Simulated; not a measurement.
# Stack of 2H-HfBr2 under 2H-MoTe2, shifted by two thirds of the diagonal in a perpendicular field, part 2 of 2

What dipole does a perpendicular field induce in the stack of 2H-HfBr2 under 2H-MoTe2, shifted by two thirds of the diagonal, and does the gap follow? A positive field points along +c.

Plane-wave DFT, PBE-D3(BJ), built-in PAW.

So far. Step 2 (Relaxing the slab): The lattice constant a goes from 3.674 to 3.482 Å.

### 3. Single point, field 0, start network

A sawtooth potential applies the field, turning back in the middle of the vacuum. With the dipole correction the typed value is the field outside the slab. The induced dipole is small, so the SCF threshold is tight.

The cell differs from the one that the last finished run ended in (c 52.566 → 28.651 Å).

Input file input.yaml:

```yaml
crystal:
  lattice:
    - [3.4821303184, 0.0, 0.0]
    - [-1.7410651592, 3.015613315, 0.0]
    - [0.0, 0.0, 28.6507536121]
  atoms:
    - { symbol: Br, position: [0.3333333333, 0.6666666667, 0.3141278628] }
    - { symbol: Hf, position: [0.0, 0.0, 0.3784637616] }
    - { symbol: Br, position: [0.3333333333, 0.6666666667, 0.4425285215] }
    - { symbol: Te, position: [0.0, 0.0, 0.5585536937] }
    - { symbol: Mo, position: [0.6666666667, 0.3333333333, 0.6221582532] }
    - { symbol: Te, position: [0.0, 0.0, 0.6858721372] }
kpoints:
  mp_grid: { grid: [18, 18, 1] }
  band_path:
    path: [[0, 0, 0], [0.5, 0, 0], [0.33333333, 0.33333333, 0], [0, 0, 0]]
    npoints: 16
hamiltonian:
  xc: pbe
  dispersion: d3bj
scf:
  occupations: { method: fermi_dirac, width: 0.02585 }
  convergence: { dr2_threshold: 1.0e-10 }
efield:
  axis: 3
  dipole_correction: true
  ramp_position: 0.97
  ramp_width: 0.06
  amplitude: 0
output:
  dos: { projected: true, e_range: [-6, 5] }
  write_potential: true
  write_density: true
  volumetric_format: npy
  elf: true
```

On the command line:

```sh
> dft run input.yaml --threads 4 --pin off --max-ram 6144MiB --backend cpu --events-out ev --progress --plain --runs-dir out
```

Numbers of over 12 decimals in the logs are rounded to 6 here.

What it wrote:

```text
[...]
Crystal: 6 atoms, lattice volume = 300.855 Å³
Basis set: ecut = 420 eV, 5837 PW (Γ)
Bands: 52, of which v1, the nominal top of the filled ones, is band 43 counted from 1 (42 counted from 0)
Symmetry: 6 space group operations
[...]
k-points: 37 of 324 (time reversal used)
[...]
SCF iter   1: F=—  HF=-40210.045157 eV  |F-HF|=—  |Δ(HF+E_count)|=         —  Δρ=3.57e-3  dr2=1.32e-1  ethr=1.77e-3  p=-0.042 e·Å  D=-2.50e-2 V/Å  ΔV_dip=0.72 eV  dr2_dipole=1.07e-2  V_vac-E_F(+/−)=3.80/3.08 eV  ⟨swp⟩=9.6  Hψ=8545  notcnv=0  defer=6
efield: sawtooth ramp at fractional position 0.9700 (set: `efield.ramp_position`, or a place that a band, a saddle search or an elastic batch's reference lends), width 0.0600; the density the first Hamiltonian is built on has a dipole p = -0.042 e·Å; the dipole correction subtracts the counter field D = -2.50e-2 V/Å, which shifts the + side's vacuum level by +0.72 eV against the − side's; the planar-averaged density in the ramp window peaks in size at 2.6e-5 e/Å³
[...]
SCF iter   2: F=—  HF=-40210.075909 eV  |F-HF|=—  |Δ(HF+E_count)|=   3.08e-2  Δρ=3.28e-3  dr2=2.33e-1  ethr=1.54e-4  p=0.020 e·Å  D=1.19e-2 V/Å  ΔV_dip=-0.34 eV  dr2_dipole=4.14e-3  V_vac-E_F(+/−)=3.67/4.01 eV  ⟨swp⟩=3.8  Hψ=3656  notcnv=0  defer=63
[...]
SCF iter  13: F=-40210.042663 eV  HF=-40210.042663 eV  |F-HF|=1.46e-11  |Δ(HF+E_count)|=  2.40e-10  Δρ=8.16e-8  dr2=1.62e-11  ethr=1.00e-12  p=-0.020 e·Å  D=-1.18e-2 V/Å  ΔV_dip=0.34 eV  dr2_dipole=1.15e-12  V_vac-E_F(+/−)=3.71/3.37 eV  ⟨swp⟩=11.6  Hψ=5779  notcnv=0
SCF 1 converged in 13 iterations: F = -40210.042663 eV  dr2 = 1.62e-11
[...]
NSCF: frozen V_eff on 49 k-points
efield: sawtooth ramp at fractional position 0.9700 (kept from the solve that this one continues, or follows in the run), width 0.0600; the density the first Hamiltonian is built on has a dipole p = -0.020 e·Å; the dipole correction subtracts the counter field D = -1.18e-2 V/Å, which shifts the + side's vacuum level by +0.34 eV against the − side's; the planar-averaged density in the ramp window peaks in size at 2.0e-6 e/Å³
[...]
SCF converged after 13 iterations
Free energy (F): -40210.042663 eV
[...]
Internal energy: -40210.042139 eV  (E = F + TS)
E sigma→0 (E₀):  -40210.042401 eV
Entropy (-TS):   -0.000525 eV (-0.087 meV/atom)
Fermi energy:    4.331040 eV
Dipole field:    D = -0.011755 V/Å  (p = -0.019544 e·Å, saw-weighted, corrected)
Work function:   Φ+ = 3.7073 eV   Φ− = 3.3705 eV
Levels:          The Fermi level and band energies are counted from a zero that moves with the ramp; work functions are not
[...]
--- Band table (eV; the first three rows and the last of 37) ---
  k-point 0: bands = [... 39 lower, 2.4419, 2.4419, 2.5967, 3.6479, 5.6312, 5.6312, 5.9690, 6.3839, ... 5 higher]
  k-point 1: bands = [... 39 lower, 2.3813, 2.4708, 2.6023, 3.6481, 5.5668, 5.6621, 6.1307, 6.2783, ... 5 higher]
  k-point 2: bands = [... 39 lower, 2.2159, 2.4924, 2.6049, 3.6292, 5.4217, 5.7605, 5.8341, 5.8553, ... 5 higher]
  k-point 36: bands = [... 39 lower, 0.2936, 1.3709, 3.2320, 4.2962, 4.4753, 4.9867, 5.8388, 6.3232, ... 5 higher]
```

Wall time 65 s (4 threads of Intel Xeon at 2.50GHz (Skylake/Cascade Lake), shared host); peak memory 1.1 GiB; 3.8 min of CPU time.

Numbers from this step:

```yaml
energy_at_zero_smearing: -40210.0424 eV
dipole_along_the_normal: -0.01954 e·Å
gap_along_the_path: 0.1076 eV
smallest_direct_gap_along_the_path: 0.1790 eV
step_between_the_vacuum_levels: 0.3368 eV
ionisation_energy_upper_face: 3.742 eV
electron_affinity_upper_face: 3.635 eV
ionisation_energy_lower_face: 3.405 eV
gap_the_smaller_of_path_and_mesh: 0.1076 eV
```

Running mean over a fixed 2.5 Å (it still follows the layers) of the planar mean; the ramp of the sawtooth is left out. Electron's electrostatic potential energy less the Fermi level against z:

z (Å), electron's electrostatic potential energy less the Fermi level (eV) and a bar from the least value:
```
        4       3.37 #############################
        5       3.37 #############################
        6       3.34 #############################
        7       2.74 ############################
        8      -2.57 ################
        9      -6.61 #######
       10      -9.87 
       11      -8.30 ###
       12      -9.56 #
       13      -5.49 ##########
       14      -1.58 ##################
       15      -0.33 #####################
       16      -3.54 ##############
       17      -8.02 ####
       18      -9.40 #
       19      -6.65 #######
       20      -2.21 #################
       21       0.67 #######################
       22       3.23 #############################
       23       3.68 ##############################
       24       3.71 ##############################
       25       3.71 ##############################
```

The density of states has structure finer than the step of the table below, so its rows give means over 0.25 eV, whole bins alone (the curve runs from -6 to 1.99 eV). Peaks (eV: height): -5.010: 11.8, -4.540: 10.1, -4.480: 9.56, -4.400: 11.3, -1.730: 13.3, 0.450: 9.72, 0.730: 13.1.

The density of states by energy, zero at the Fermi level of the run, which the smearing sets inside the gap; means over each step:

```
energy (eV)  density of states (states/eV a cell)
      -5.75                                  5.64
      -5.50                                  4.65
      -5.25                                  5.68
      -5.00                                  6.35
      -4.75                                  4.95
      -4.50                                  7.34
      -4.25                                  6.13
      -4.00                                  5.96
      -3.75                                  3.37
      -3.50                                  2.70
      -3.25                                  2.40
      -3.00                                  2.25
      -2.75                                  4.42
      -2.50                                  3.24
      -2.25                                  3.94
      -2.00                                  2.22
      -1.75                                  4.28
      -1.50                                  2.49
      -1.25                                  4.19
      -1.00                                  2.48
      -0.75                                  3.04
      -0.50                                 0.673
      -0.25                                 0.455
       0.00                                 0.276
       0.25                                  4.18
       0.50                                  2.91
       0.75                                  5.80
       1.00                                  4.62
       1.25                                  4.97
       1.50                                  3.44
       1.75                                  3.32
```

Projected DOS per atom over height of the atomic layer and energy from the Fermi level. Layers: Br Hf Br Te Mo Te from below.

Ten even steps from '0' (0.00 states/eV) to '9' (2.88 states/eV), each cell a mean:
```
060111
040131
030262
000292
000191
000010
010000
070000
060010
000252
000262
000252
000353
000343
000232
000232
414323
415444
515111
717111
413222
413323
```
Columns: height of the atomic layer (Å) from 9 to 19.7 (not evenly spaced); rows upwards: energy from the Fermi level (eV) from -5.96 to 1.96.

Electronic bands along the path, in eV, zero at the Fermi level of the run, which the smearing sets inside the gap:

```
  point  band 40  band 41  band 42  band 43  band 44  band 45  band 46  band 47
      Γ    -1.89    -1.89    -1.73    -0.68     1.30     1.30     1.64     2.05
halfway    -2.33    -2.00    -1.97    -0.98     0.37     1.04     1.15     1.37
      M    -2.88    -1.91    -1.31    -1.27     0.45     0.72     1.92     2.21
halfway    -3.24    -2.85    -1.27    -0.72     0.40     1.01     1.26     2.25
      K    -4.04    -2.96    -1.10    -0.03     0.14     0.66     1.51     1.99
halfway    -2.59    -1.97    -1.65    -0.85     0.14     0.75     0.85     1.17
      Γ    -1.89    -1.89    -1.73    -0.68     1.30     1.30     1.64     2.05
```

Electrostatic potential energy in the ca plane at fractional y = 0.000, with atoms of Hf and Te within 0.2 Å of it. With pseudopotentials it is smooth inside the atoms' cores, unlike the true potential.

Values in eV, 5 rows by 16 columns, each cell a mean:
```
  4 -19 -26  -1   7   6  -4   4  -3   1  -1  -3   5   8   8   8
  2  -1  -4   2   4   7   1  -4   0   0  -3  -1   7   8   8   8
  0   4   4   1   2   7   6   4  -2  -4   4   5   7   8   8   8
  3  -6 -11   2   5   7  -2  -8   0   1  -7  -5   7   8   8   8
  4 -21 -28  -2   7   6  -2  12  -4   0   5   1   5   8   8   8
```
Columns run along c (16.0 Å, from fractional 0.31 to 0.87 of the cell; values clipped at the 3rd and 97th percentile), rows up along a (3.5 Å). Atoms in or near the plane, at fractional coordinates: Hf at (0.38, 0.00), Te at (0.56, 0.00), Te at (0.69, 0.00).

Valence density in the ca plane at fractional y = 0.000, with atoms of Hf and Te within 0.2 Å of it. It is the smooth field of the valence electrons, not physical close to the nuclei.

Ten steps, logarithmic in the rise over the least value, from '0' (0 e/Å³) to '9' (27 e/Å³), each cell a mean:
```
00000000000000000000013799731000000125786311
00000000000000000000111466411100000113443211
00000000000000000011111122111111000011222111
00000000000000000012211111111221000000111112
00000000000000000012211111111221000000011112
00000000000000000011111111111111000001111111
00000000000000000001111244211110000012332211
00000000000000000000012588521000000124664211
00000000000000000000014799741000000126886311
```
Columns run along c (16.0 Å, from fractional 0.07 to 0.63 of the cell), rows up along a (3.5 Å). Atoms in or near the plane, at fractional coordinates: Hf at (0.38, 0.00), Te at (0.56, 0.00).

ELF in the ca plane at fractional y = 0.000, with atoms of Hf and Te within 0.2 Å of it. It is the smooth field of the valence electrons, not physical close to the nuclei.

Ten even steps from '0' (0.00) to '9' (0.85), each cell a mean:
```
11149998411100059730024532552003799852000000
44215884124320038864356522565346898631000000
87521221267863014776666322356667775210000000
99852222589986200234442222124443210000000000
99853333589997200112332123123322100000000000
98731221478985102566664222246666542100000000
66312552146642016875566422466556887420000000
22137997212210048752135532554115799742000000
01159999511000069730014522442002799862100000
```
Columns run along c (16.0 Å, from fractional 0.31 to 0.87 of the cell), rows up along a (3.5 Å). Atoms in or near the plane, at fractional coordinates: Hf at (0.38, 0.00), Te at (0.56, 0.00), Te at (0.69, 0.00).

The gap is 0.11 eV, with the valence edge 3.74 eV and the conduction edge 3.63 eV under the upper vacuum level. Spin-orbit coupling, left out in this run, matters for the bands of elements this heavy.

### 4. Single point, field 0.1 V/Å

Changes to input.yaml since step 3:

```diff
@@ -26,7 +26,6 @@
   dipole_correction: true
-  ramp_position: 0.97
-  ramp_width: 0.06
-  amplitude: 0
+  ramp_position: 0.9679
+  ramp_width: 0.0705
+  amplitude: 0.1
 output:
-  dos: { projected: true, e_range: [-6, 5] }
   write_potential: true
@@ -34,2 +33 @@
   volumetric_format: npy
-  elf: true
```

What it wrote:

```text
[...]
Crystal: 6 atoms, lattice volume = 300.855 Å³
Basis set: ecut = 420 eV, 5837 PW (Γ)
Bands: 52, of which v1, the nominal top of the filled ones, is band 43 counted from 1 (42 counted from 0)
Symmetry: 6 space group operations
[...]
k-points: 37 of 324 (time reversal used)
[...]
k-point 0: bands = [... 39 lower, 2.4784, 2.4784, 2.6308, 3.6226, 5.6049, 5.6049, 5.9223, 6.3572, ... 5 higher]
  k-point 1: bands = [... 39 lower, 2.4178, 2.5078, 2.6364, 3.6229, 5.5389, 5.6359, 6.0828, 6.3079, ... 5 higher]
  k-point 2: bands = [... 39 lower, 2.2525, 2.5311, 2.6390, 3.6038, 5.3919, 5.7346, 5.8764, 5.8877, ... 5 higher]
  k-point 36: bands = [... 39 lower, 0.3313, 1.4098, 3.2687, 4.2718, 4.5105, 5.0240, 5.8758, 6.2960, ... 5 higher]
[key lines of the parts left out:]
SCF converged after 16 iterations
Free energy (F): -40210.044294 eV
Fermi energy:    4.338545 eV
Dipole field:    D = 0.031250 V/Å  (p = 0.051957 e·Å, saw-weighted, corrected)
```

Run time: 68 s. Hardware: 4 threads; peak memory 1.1 GiB.

The dipole is 0.0520 e·Å, 0.0715 e·Å from its value without field, and the gap 0.168 eV.

### 5. Atoms held, field -0.1 V/Å

Changes to input.yaml since step 4:

```diff
@@ -28,3 +28,3 @@
   ramp_width: 0.0705
-  amplitude: 0.1
+  amplitude: -0.1
 output:
```

What it wrote:

```text
[...]
Crystal: 6 atoms, lattice volume = 300.855 Å³
Basis set: ecut = 420 eV, 5837 PW (Γ)
Bands: 52, of which v1, the nominal top of the filled ones, is band 43 counted from 1 (42 counted from 0)
Symmetry: 6 space group operations
[...]
k-points: 37 of 324 (time reversal used)
[...]
k-point 0: bands = [... 39 lower, 2.4101, 2.4101, 2.5658, 3.6635, 5.6459, 5.6459, 6.0002, 6.3989, ... 5 higher]
  k-point 1: bands = [... 39 lower, 2.3494, 2.4379, 2.5717, 3.6636, 5.5830, 5.6767, 6.1599, 6.2478, ... 5 higher]
  k-point 2: bands = [... 39 lower, 2.1840, 2.4570, 2.5751, 3.6444, 5.4395, 5.7748, 5.7939, 5.8283, ... 5 higher]
  k-point 36: bands = [... 39 lower, 0.2599, 1.3363, 3.2001, 4.3085, 4.4451, 4.9535, 5.8062, 6.3399, ... 5 higher]
[key lines of the parts left out:]
SCF converged after 16 iterations
Free energy (F): -40210.048236 eV
Fermi energy:    4.317624 eV
Dipole field:    D = -0.055357 V/Å  (p = -0.092037 e·Å, saw-weighted, corrected)
```

The job ended after 66 s (4 threads; peak memory 1.1 GiB; 4 min of CPU time).

The dipole is -0.0920 e·Å, -0.0725 e·Å from its value without field, and the gap 0.063 eV.

### 6. Response, atoms held

This step: plane-wave DFT, PBE-D3(BJ), built-in PAW; response to a field along the normal, atoms held.

The dipoles give the slope, and the difference of two potentials shows where the field is screened.

This step gave:

- equivalent conductor thickness p/(ε₀AE): 12.41 Å
- distance between the outer atoms: 10.65 Å

Table of dipole of the cell by applied field:

```
applied field (V/Å)  dipole of the cell (e·Å)
            -0.1000                   -0.0920
             0.0000                   -0.0195
             0.1000                    0.0520
```

Local field over the applied field, running mean. From the potentials at -0.1 and 0.1 V/Å; running mean over 2.8 Å. Table of local field over applied field by z:

```
z (Å)  local field over applied field
  4.5                           0.997
  5.0                           0.994
  5.5                           0.984
  6.0                           0.959
  6.5                           0.901
  7.0                           0.793
  7.5                           0.647
  8.0                           0.487
  8.5                           0.336
  9.0                           0.220
  9.5                           0.138
 10.0                          0.0953
 10.5                          0.0790
 11.0                          0.0710
 11.5                          0.0577
 12.0                          0.0459
 12.5                          0.0621
 13.0                          0.0960
 13.5                           0.126
 14.0                           0.142
 14.5                           0.143
 15.0                           0.126
 15.5                          0.0925
 16.0                          0.0555
 16.5                          0.0320
 17.0                          0.0265
 17.5                          0.0219
 18.0                          0.0211
 18.5                          0.0280
 19.0                          0.0470
 19.5                          0.0910
 20.0                           0.186
 20.5                           0.328
 21.0                           0.487
 21.5                           0.647
 22.0                           0.793
 22.5                           0.900
 23.0                           0.958
 23.5                           0.983
 24.0                           0.994
```

Electrons, planar mean, per unit field. Induced electron density against z:

```
z (Å)  induced electron density (e/Å³ per V/Å)
  4.5                                   9.8e-6
  5.0                                   2.5e-5
  5.5                                   6.3e-5
  6.0                                   1.6e-4
  6.5                                   4.1e-4
  7.0                                  0.00103
  7.5                                  0.00232
  8.0                                  0.00353
  8.5                                  0.00196
  9.0                                   8.9e-4
  9.5                                  -3.2e-4
 10.0                                  -9.9e-4
 10.5                                   8.8e-4
 11.0                                   6.7e-4
 11.5                                   3.4e-5
 12.0                                   1.6e-4
 12.5                                  -2.8e-4
 13.0                                  -5.6e-4
 13.5                                 -0.00112
 14.0                                  -4.8e-4
 14.5                                   6.2e-4
 15.0                                  0.00101
 15.5                                   4.4e-4
 16.0                                   3.5e-4
 16.5                                   9.8e-5
 17.0                                  -1.7e-4
 17.5                                  -6.9e-5
 18.0                                  -2.6e-4
 18.5                                   6.1e-4
 19.0                                  -2.0e-4
 19.5                                  -4.7e-4
 20.0                                  -7.7e-4
 20.5                                 -0.00223
 21.0                                 -0.00339
 21.5                                 -0.00224
 22.0                                 -0.00106
 22.5                                  -4.4e-4
 23.0                                  -1.7e-4
 23.5                                  -6.5e-5
 24.0                                  -2.3e-5
```

The smaller of the gaps on the path and on the k-mesh, counted as 0 under 0.03 eV. The gap by applied field:

```
applied field (V/Å)  gap (eV)
            -0.1000    0.0628
             0.0000     0.108
             0.1000     0.168
```

By hand: between -0.1 and 0.1 V/Å the dipole changes by 0.1440 e·Å, a slope of 0.7200 e·Å²/V. A perfect conductor of thickness t has p = ε₀AEt, so t = 180.95 × 0.7200 / 10.501 = 12.41 Å (e/ε₀ = 180.95 V·Å, A in Å²).

The induced dipole is that of a conductor 12.41 Å thick.

### 7. Outcome

```yaml
gap_without_field: 0.108 eV
ionisation_energy_upper_face: 3.74 eV
electron_affinity_upper_face: 3.63 eV
step_between_the_vacuum_levels: 0.337 eV
equivalent_conductor_thickness_atoms_held: 12.4 Å
```

The induced dipole equals that of a perfect conductor 12.41 Å thick, while the outer atoms lie 10.65 Å apart; an out-of-plane ε follows only once a thickness t is chosen, by 1 − 1/ε = 12.41 Å / t. The two faces differ: the vacuum level above lies 0.34 eV higher than the one below. The gap goes from 0.11 eV to 0.06 eV at -0.1 V/Å. With the field reversed the gap is 0.17 eV at 0.1 V/Å. Semilocal functionals give gaps that are too small, and excitons are not included. Spin-orbit coupling is left out, which matters for the bands of elements this heavy.

[Logs are printed without paths, hosts, clocks, repeated set-up lines and the standing remarks that a program may print on its own settings, such as how far it seeks lower states.]

[Hosts, paths, dates, database ids (printed as entryN), source tags and the programs' standing remarks are cut or masked in the printed files.]

[Maps of the electrostatic potential energy from the program leave out the sawtooth potential of an applied field or a dipole correction, so their vacuum need not be flat; planar profiles and work functions include it.]

[The density of states shown here was stored with 400 of the rows of the run's finer table, so its peaks can read low, often by over a quarter, or be missed, and its means over a window can be off by a tenth or more.]
